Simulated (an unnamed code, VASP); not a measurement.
# ZrAl2Se3S in two plane-wave programs, part 2 of 2

Aim: how closely do two programs agree when they are given the same cell, functional and k mesh? Of the first pair: The structure shown is the start of the unnamed-code relaxation below; VASP solves that cell, so the two are compared at the walk's first step.

VASP 6.6.1 and the unnamed code.

So far: Starting point; the unnamed code: relaxation, PBE with D3(BJ); VASP: single point, PBE with D3(BJ), start cell, pair 1.

**3. VASP: single point, PBE with D3(BJ), start cell, pair 1 (continued)**

Level of this step: PBE with D3(BJ); plane waves and PAW (Zr_sv, S, Se, Al) (VASP).

Numbers of over 12 decimals in the logs are rounded to 6 here.

From OUTCAR (step 3):

```text
ion  position               nearest neighbor table
   1  0.000  0.000  0.419-   3 2.64   2 2.64   2 2.64   3 2.64   3 2.64   2 2.64
   2  0.333  0.667  0.450-   1 2.64   1 2.64   1 2.64
   3  0.667  0.333  0.388-   1 2.64   1 2.64   1 2.64
   4  0.333  0.667  0.612-   6 2.46   6 2.46   6 2.46
   5  0.333  0.667  0.512-   7 2.46   7 2.46   7 2.46
   6  0.667  0.333  0.588-   4 2.46   4 2.46   4 2.46   7 2.58
   7  0.667  0.333  0.535-   5 2.46   5 2.46   5 2.46   6 2.58

  LATTYP: Found a hexagonal cell.
 ALAT       =     3.7575000000
 C/A-ratio  =    13.0671989355

 Subroutine GETGRP returns: Found  6 space group operations
 (whereof  6 operations were pure point group operations)

The static configuration has the point symmetry C_3v.

 Found      7 irreducible k-points:

   k-points           NKPTS =      7   k-points in BZ     NKDIM =      7   number of bands    NBANDS=     28

   dimension x,y,z NGX =    28 NGY =   28 NGZ =  320
   dimension x,y,z NGXF=    56 NGYF=   56 NGZF=  640

   ENCUT  =  400.0 eV  29.40 Ry    5.42 a.u.   6.13  6.13 80.07*2*pi/ulx,y,z

   NELECT =      42.0000    total number of electrons

 k-points in reciprocal lattice and weights: Automatic mesh
   0.00000000  0.00000000  0.00000000       0.028
   0.16666667  0.00000000  0.00000000       0.167
   0.33333333 -0.00000000  0.00000000       0.167
   0.50000000 -0.00000000  0.00000000       0.083
   0.16666667  0.16666667  0.00000000       0.167
   0.33333333  0.16666667  0.00000000       0.333
   0.33333333  0.33333333  0.00000000       0.056

 dipolmoment           0.000000      0.000000      0.005296 electrons x Angstroem

 average (electrostatic) potential at core
       1 -87.3112       2 -93.6869       3 -60.4749       4 -60.5697       5 -60.6647
       6 -82.9502       7 -82.9844

 E-fermi :  -2.5258

 k-point     1 :       0.0000    0.0000    0.0000
  band No.  band energies     occupation
    ...
     17      -3.8706      2.00000
     18      -3.8706      2.00000
     19      -3.2250      2.00000
     20      -3.2250      2.00000
     21      -2.8972      2.00000
     22      -1.7687      0.00000
     23      -1.7687      0.00000
     24      -0.9357      0.00000
     25      -0.2169      0.00000
     26       0.3513      0.00000
    ...

 k-point     2 :       0.1667    0.0000    0.0000
  band No.  band energies     occupation
    ...
     17      -4.3500      2.00000
     18      -4.2072      2.00000
     19      -3.8601      2.00000
     20      -3.8077      2.00000
     21      -2.7794      1.99999
     22      -1.7549      0.00000
     23      -1.0676      0.00000
     24      -0.5256      0.00000
     25       0.4994      0.00000
     26       0.7701      0.00000
    ...

 k-point     3 :       0.3333   -0.0000    0.0000
  band No.  band energies     occupation
    ...
     17      -4.8932      2.00000
     18      -4.7436      2.00000
     19      -4.2179      2.00000
     20      -4.1027      2.00000
     21      -3.2396      2.00000
     22      -2.1047      0.00000
     23      -0.7454      0.00000
     24      -0.4278      0.00000
     25      -0.0903      0.00000
     26       0.3097      0.00000
    ...

 Edisp (eV)   -1.89063

  Total      -1.37010    -1.37010     1.36343     0.00000    -0.00000    -0.00000
  in kB      -3.65639    -3.65639     3.63858     0.00000    -0.00000    -0.00000
  external pressure =       -1.22 kB  Pullay stress =        0.00 kB

  energy-cutoff  :      400.00
  volume of cell :      600.36
      direct lattice vectors                 reciprocal lattice vectors
     3.757500000  0.000000000  0.000000000     0.266134398  0.153652788  0.000000000
    -1.878750000  3.254090000  0.000000000     0.000000000  0.307305575  0.000000000
     0.000000000  0.000000000 49.100000000     0.000000000  0.000000000  0.020366599

 POSITION                                       TOTAL-FORCE (eV/Angst)
 -----------------------------------------------------------------------------------
      0.00000      0.00000     20.57500        -0.000000     -0.000000      1.729677
      0.00000      2.16939     22.07500        -0.000000      0.000000     -1.259963
      1.87875      1.08470     19.07500        -0.000000      0.000000     -0.922223
      0.00000      2.16939     30.02500         0.000000      0.000000      0.019935
      0.00000      2.16939     25.12500         0.000000      0.000000      0.357865
      1.87875      1.08470     28.86500        -0.000000      0.000000     -0.120186
      1.87875      1.08470     26.28500        -0.000000      0.000000      0.194894
 -----------------------------------------------------------------------------------
    total drift:                               -0.000001     -0.000986      0.000253

  FREE ENERGIE OF THE ION-ELECTRON SYSTEM (eV)
  ---------------------------------------------------
  free  energy   TOTEN  =       -39.4561225369 eV

  energy  without entropy=      -39.4561219842  energy(sigma->0) =      -39.45612226

 vacuum level on the upper side and lower side of the slab         2.719         2.641

 total charge
# of ion       s       p       d       tot
------------------------------------------
    1        2.168   6.012   1.442   9.622
    2        1.348   2.378   0.000   3.726
    3        1.459   2.448   0.029   3.936
    4        1.456   2.423   0.028   3.907
    5        1.464   2.414   0.031   3.909
    6        0.414   0.348   0.000   0.762
    7        0.415   0.348   0.000   0.763
--------------------------------------------------
tot          8.724  16.371   1.530  26.625

[... 3 further parts left out ...]
```

**4. Side by side**

Known differences besides the potentials themselves: the unnamed code cuts the interaction across the vacuum, VASP repeats the sheet with a dipole correction (LDIPOL); the data sets hold 72 valence electrons in the unnamed code (on its default PAW (the set named soft_2) files) and 42 in VASP; the cutoff is 420 eV in the unnamed code and 400 eV in VASP. Total energies have different zeros and are not compared.

Forces (eV/Å; atoms numbered as in POSCAR):

| atom | unnamed code x, y, z | VASP x, y, z |
| --- | --- | --- |
| Zr1 | 0.000, 0.000, 1.717 | 0.000, 0.000, 1.730 |
| S2 | 0.000, 0.000, -1.266 | 0.000, 0.000, -1.260 |
| Se3 | 0.000, 0.000, -0.901 | 0.000, 0.000, -0.922 |
| Se4 | 0.000, 0.000, 0.015 | 0.000, 0.000, 0.020 |
| Se5 | 0.000, 0.000, 0.361 | 0.000, 0.000, 0.358 |
| Al6 | 0.000, 0.000, -0.115 | 0.000, 0.000, -0.120 |
| Al7 | 0.000, 0.000, 0.189 | 0.000, 0.000, 0.195 |

The forces differ by 6.0 meV/Å r.m.s., which is 1.2 % of the r.m.s. force of 0.517 eV/Å (both taken over all components). Where the cell holds vacuum, a pressure given here is an average over it and none of the material.

**5. The unnamed code: relaxation, PBE with D3(BJ)**

This run makes the geometry at which the two programs are then compared.

The structure compared here is the end of the unnamed-code relaxation.

This is the run of step 2 again, met here at its other cell.

**6. VASP: single point, PBE with D3(BJ), relaxed cell, pair 2**

The same cell, functional, mesh and smearing now go to VASP, with its own data sets.

The input, INCAR:

```
SYSTEM = ZrAl2Se3S
PREC = Accurate
ENCUT = 400
EDIFF = 1E-06
NELM = 120
ISMEAR = -1
SIGMA = 0.02
LREAL = .FALSE.
ALGO = Normal
GGA = PE
IVDW = 12
NBANDS = 28
LASPH = .TRUE.
LORBIT = 11
LWAVE = .FALSE.
LCHARG = .FALSE.
ISIF = 2
LDIPOL = .TRUE.
IDIPOL = 3
DIPOL = 0.5 0.5 0.501
LVHAR = .TRUE.
GGA_COMPAT = .FALSE.
EFERMI = MIDGAP
NELMDL = -8
KPAR = 2
```

The input, POSCAR:

```
ZrAl2Se3S
1.0
    3.7175155223      0.0000000000      0.0000000000
   -1.8587577612      3.2194628813      0.0000000000
    0.0000000000      0.0000000000     49.1000000000
Zr S Se Al
1 1 3 2
Direct
    0.0000000000      0.0000000000      0.4149762053
    0.3333333333      0.6666666667      0.4432959338
    0.6666666667      0.3333333333      0.3816189968
    0.3333333333      0.6666666667      0.6160738824
    0.3333333333      0.6666666667      0.5157760786
    0.6666666667      0.3333333333      0.5920207007
    0.6666666667      0.3333333333      0.5398023572
```

The input, KPOINTS:

```
Automatic mesh
0
Gamma
6 6 1
0 0 0
```

PAW data sets: Zr_sv, S, Se and Al (PBE family, release 64).

Launch:

```
$ mpirun -np 2 vasp_std
```

Log:

```text
[... set-up lines as in an earlier step ...]
 entering main loop
       N       E                     dE             d eps       ncg     rms          rms(c)
DAV:   1     0.297323730503E+03    0.29732E+03   -0.13817E+04   464   0.886E+02
DAV:   2     0.219689476549E+01   -0.29513E+03   -0.28859E+03   580   0.209E+02
DAV:   3    -0.378470016497E+02   -0.40044E+02   -0.39696E+02   548   0.784E+01
DAV:   4    -0.399525733104E+02   -0.21056E+01   -0.21020E+01   656   0.163E+01
[...]
DAV:  27    -0.378126256120E+02   -0.18600E-05   -0.25627E-08   256   0.399E-04    0.106E-04
DAV:  28    -0.378126266561E+02   -0.10440E-05   -0.17397E-08   280   0.323E-04    0.689E-05
DAV:  29    -0.378126272289E+02   -0.57287E-06   -0.48777E-09   244   0.208E-04
   1 F= -.39670760E+02 E0= -.39670760E+02  d E =-.525437E-08
```

Hardware: 2 MPI ranks of Intel Xeon Platinum 8488C (Sapphire Rapids), shared host.

Parts of OUTCAR (step 6):

```text
 Edisp (eV)   -1.85813

  Total       0.00121     0.00121    -0.00584    -0.00000     0.00000     0.00000
  in kB       0.00329     0.00329    -0.01592    -0.00000     0.00000     0.00000
  external pressure =       -0.00 kB  Pullay stress =        0.00 kB

 POSITION                                       TOTAL-FORCE (eV/Angst)
 -----------------------------------------------------------------------------------
      0.00000      0.00000     20.37533        -0.000000      0.000000      0.004873
     -0.00000      2.14631     21.76583         0.000000     -0.000000      0.011085
      1.85876      1.07315     18.73749         0.000000     -0.000000     -0.016208
     -0.00000      2.14631     30.24923        -0.000000      0.000000      0.005957
     -0.00000      2.14631     25.32461         0.000000     -0.000000     -0.004783
      1.85876      1.07315     29.06822        -0.000000      0.000000     -0.005871
      1.85876      1.07315     26.50430        -0.000000      0.000000      0.004947
 -----------------------------------------------------------------------------------
    total drift:                               -0.000001     -0.000000      0.000397

  FREE ENERGIE OF THE ION-ELECTRON SYSTEM (eV)
  ---------------------------------------------------
  free  energy   TOTEN  =       -39.6707596105 eV

  energy  without entropy=      -39.6707596053  energy(sigma->0) =      -39.67075961

[... 1 part as in an earlier step ...]

[... 2 further parts left out ...]
[key lines of the parts left out:]
E-fermi :  -2.6505
```

**7. Comparison**

What differs besides the data sets and the points named for the pairs above, as far as they apply: the data sets hold 72 valence electrons in the unnamed code (on its default PAW (the set named soft_2) files) and 42 in VASP. Total energies have different zeros and are not compared.

Both answers:

| quantity | unnamed code | VASP | difference |
| --- | --- | --- | --- |
| gap on the k mesh (eV) | 0.671 | 0.669 | +0.002 |

The largest component of a force difference here is 18 meV/Å. A gap on the mesh is an upper bound, since the band edges may lie between its points. Where the cell holds vacuum, a pressure given here is an average over it and none of the material.

**8. What came out**

```
r.m.s. force difference (single point, PBE with D3(BJ), start cell, pair 1)           : 1.2 % of the r.m.s. force
difference in gap on the k mesh (single point, PBE with D3(BJ), relaxed cell, pair 2) : 0.0022 eV
```

In words: The r.m.s. force difference is 1.2 % of the r.m.s. force (single point, PBE with D3(BJ), start cell, pair 1), within the 3 % picked in this series as the mark of a large difference. The data sets hold unlike numbers of valence electrons (72 in the unnamed code and 42 in VASP), so part of the differences may come from the potentials. Such differences can come from data sets, numerical settings and the points named under the comparisons, not from the functional's error against experiment.

[Lines on the potential files, build, host, timing and source positions are cut from VASP's logs without a mark.]

[Logs are printed without paths, hosts, clocks, repeated set-up lines and the standing remarks that a program may print on its own settings, such as how far it seeks lower states.]

[Hosts, paths, dates, database ids (printed as entryN), source tags and the programs' standing remarks are cut or masked in the printed files.]

[VASP runs that did not converge can be left out without a line of their own.]
